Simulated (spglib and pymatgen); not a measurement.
Space group P-62m (No. 189); a = 6.7035 Å, b = 6.7035 Å, c = 3.7334 Å, α = 90.00°, β = 90.00°, γ = 120.00°

| atom | site | symmetry | x | y | z |
|---|---|---|---|---|---|
| Hf | 3g | m2m | 0.5841 | 0.5841 | 0.5000 |
| Ge | 2c | -6.. | 0.3333 | 0.6667 | 0.0000 |
| Ge | 1b | -62m | 0.0000 | 0.0000 | 0.5000 |
| Ru | 3f | m2m | 0.2463 | 0.2463 | 0.0000 |

The cell is strained by -2 % along [010]; perpendicular directions and fractional coordinates are kept.

### Question
What space group results, and how do the sites split?

### Answer
Orthorhombic, point group mm2 (order 4, from 12), Pearson symbol oS18. (No energy is implied.) Sites in one of the equivalent settings:

Space group Amm2 (No. 38); a = 3.733 Å, b = 11.611 Å, c = 6.569 Å, α = β = γ = 90.00°

| atom | site | symmetry | x | y | z |
|---|---|---|---|---|---|
| Hf | 2b | mm2 | 0.5000 | 0.5000 | 0.0841 |
| Hf | 4e | m.. | 0.5000 | 0.2079 | 0.2079 |
| Ge | 4d | m.. | 0.0000 | 0.3333 | 0.0000 |
| Ge | 2b | mm2 | 0.5000 | 0.5000 | 0.5000 |
| Ru | 2a | mm2 | 0.0000 | 0.0000 | 0.2463 |
| Ru | 4d | m.. | 0.0000 | 0.3769 | 0.3769 |

Coordinates from mp-1080489 of the Materials Project (computed, not measured). Analysis: spglib and pymatgen, 0.01 Å.
